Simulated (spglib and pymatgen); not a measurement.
Space group I4/mcm (No. 140); a = b = 7.7317 Å, c = 14.4459 Å, α = β = γ = 90.00°

```json
[
 {"atom": "Eu", "site": "4c", "symmetry": "4/m..", "x": "0.0000", "y": "0.0000", "z": "0.0000"},
 {"atom": "Eu", "site": "16l", "symmetry": "..m", "x": "0.3281", "y": "0.1719", "z": "0.1487"},
 {"atom": "Si", "site": "4a", "symmetry": "422", "x": "0.0000", "y": "0.0000", "z": "0.2500"},
 {"atom": "Si", "site": "8h", "symmetry": "m.2m", "x": "0.1098", "y": "0.3902", "z": "0.0000"},
 {"atom": "H", "site": "4b", "symmetry": "-42m", "x": "0.0000", "y": "0.5000", "z": "0.2500"}
]
```

Task: Decompose the zone-centre vibrations into irreducible representations and say which are IR or Raman active.

Result: Point group 4/mmm, 18 atoms in the primitive cell, 54 modes. Γ = 3A1g + 3A2g + 2B1g + 4B2g + 6Eg + 2A1u + 6A2u + 3B1u + B2u + 9Eu. Acoustic: A2u + Eu. IR active: 5A2u + 8Eu. Raman active: 3A1g + 2B1g + 4B2g + 6Eg. Silent: 3A2g + 2A1u + 3B1u + B2u. (Labels as in phonopy's character tables, standard setting.)

Structure: Materials Project mp-1182046, relaxed with DFT. Worked out with spglib and pymatgen to 0.01 Å.
